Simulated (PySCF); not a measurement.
Gas-phase reaction: 4 SiH3 + 5 C2H4 = 2 vinylsilane + 2 (CH3)3SiH

Computed with PySCF (xtb for GFN2) and rigid-rotor harmonic-oscillator thermochemistry at 1 bar. † marks an energy on the PBE0/def2-TZVP geometry and frequencies; other levels use their own. MP2 freezes the core. 6-31G* has spherical d functions here. Open shells (unrestricted): SiH3 (multiplicity 2); the rest are closed-shell singlets. GFN2 has no spin-polarisation term. B3LYP is the form with VWN-RPA correlation. MP2 isn't extrapolated to the basis-set limit.

```
level              ΔH°(298 K), kJ
-----------------  --------------
B3LYP/6-31G*                -1071
BLYP/def2-TZVP†                 …
GFN2-xTB                     -948
M06-2X/def2-TZVP†               …
MP2/def2-TZVPP†                 …
PBE/def2-SVP                -1111
PBE0/def2-TZVP              -1150
```

Question: Some entries are withheld; supply them.

Answer: 
- BLYP/def2-TZVP†, ΔH°(298 K), kJ: -984
- M06-2X/def2-TZVP†, ΔH°(298 K), kJ: -1152
- MP2/def2-TZVPP†, ΔH°(298 K), kJ: -1194
